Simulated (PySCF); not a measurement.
Gas-phase reaction: GeH₃Cl + H = GeH₄ + Cl

Energies from PySCF, thermal terms from the rigid-rotor harmonic-oscillator model, ideal gas at 1 bar. † marks an energy on the PBE0/def2-TZVP geometry and frequencies; other levels use their own. MP2 freezes the core. 6-31G* has spherical d functions here. Open shells (unrestricted): H (multiplicity 2), Cl (multiplicity 2); the rest are closed-shell singlets. Spin-orbit splitting is ignored; it lowers the true energy and changes the entropy of Cl. B3LYP is the form with VWN-RPA correlation. Ge: all electrons, no relativistic terms. MP2 isn't extrapolated to the basis-set limit.

B3LYP/6-31G* gives ΔH°(298 K) = 29 kJ.

Question: What do ωB97X-V/def2-TZVP†, MP2/def2-SVP†, M06-2X/def2-TZVP† give?

Answer: ωB97X-V/def2-TZVP†: 55 kJ; MP2/def2-SVP†: 52 kJ; M06-2X/def2-TZVP†: 69 kJ. For scale, ΔH°(298 K) is 29 kJ at this level, 57 kJ at ωB97M-V/def2-TZVP†, and runs from 20 to 81 kJ over the 20 levels computed († marks an energy on the PBE0/def2-TZVP geometry).
